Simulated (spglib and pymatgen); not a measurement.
Input:

```cif
data_B4Cu2O12Pb4
_chemical_formula_sum 'Cu2 B4 Pb4 O12'
_space_group_name_H-M_alt 'P 1'
_space_group_IT_number 1
_cell_length_a 5.76316
_cell_length_b 8.84386
_cell_length_c 6.27706
_cell_angle_alpha 90.000
_cell_angle_beta 115.504
_cell_angle_gamma 90.000
loop_
_space_group_symop_operation_xyz
  'x, y, z'
loop_
_atom_site_label
_atom_site_type_symbol
_atom_site_fract_x
_atom_site_fract_y
_atom_site_fract_z
_atom_site_occupancy
Cu1 Cu 0.50000 0.50000 0.00000 1
Cu2 Cu 0.50000 0.00000 0.50000 1
B1 B 0.26277 0.75151 0.15684 1
B2 B 0.73723 0.24849 0.84316 1
B3 B 0.73723 0.25151 0.34316 1
B4 B 0.26277 0.74849 0.65684 1
Pb1 Pb 0.19321 0.39213 0.33688 1
Pb2 Pb 0.80679 0.60787 0.66312 1
Pb3 Pb 0.80679 0.89213 0.16312 1
Pb4 Pb 0.19321 0.10787 0.83688 1
O1 O 0.97083 0.17722 0.41425 1
O2 O 0.02917 0.82278 0.58575 1
O3 O 0.02917 0.67722 0.08575 1
O4 O 0.97083 0.32278 0.91425 1
O5 O 0.26070 0.90620 0.20648 1
O6 O 0.73930 0.09380 0.79352 1
O7 O 0.73930 0.40620 0.29352 1
O8 O 0.26070 0.59380 0.70648 1
O9 O 0.51317 0.18197 0.32019 1
O10 O 0.48683 0.81803 0.67981 1
O11 O 0.48683 0.68197 0.17981 1
O12 O 0.51317 0.31803 0.82019 1
```

Determine the space group and list the independent atoms.

Monoclinic, point group 2/m, Pearson symbol mP22; the primitive cell holds 22 atoms. Sites, in one of the equivalent choices of origin:

Space group P2₁/c (No. 14); a = 5.7632 Å, b = 8.8439 Å, c = 6.2771 Å, α = γ = 90.00°, β = 115.50°

```json
[
 {"atom": "Cu", "site": "2d", "symmetry": "-1", "x": "0.5000", "y": "0.0000", "z": "0.5000"},
 {"atom": "B", "site": "4e", "symmetry": "1", "x": "0.2628", "y": "0.7515", "z": "0.1568"},
 {"atom": "Pb", "site": "4e", "symmetry": "1", "x": "0.1932", "y": "0.3921", "z": "0.3369"},
 {"atom": "O", "site": "4e", "symmetry": "1", "x": "0.0292", "y": "0.6772", "z": "0.0857"},
 {"atom": "O", "site": "4e", "symmetry": "1", "x": "0.2607", "y": "0.9062", "z": "0.2065"},
 {"atom": "O", "site": "4e", "symmetry": "1", "x": "0.5132", "y": "0.1820", "z": "0.3202"}
]
```

The structure is the DFT-relaxed one (GGA, GGA+U or r2SCAN) of Materials Project entry mp-554812. (spglib and pymatgen; tolerance 0.01 Å.)
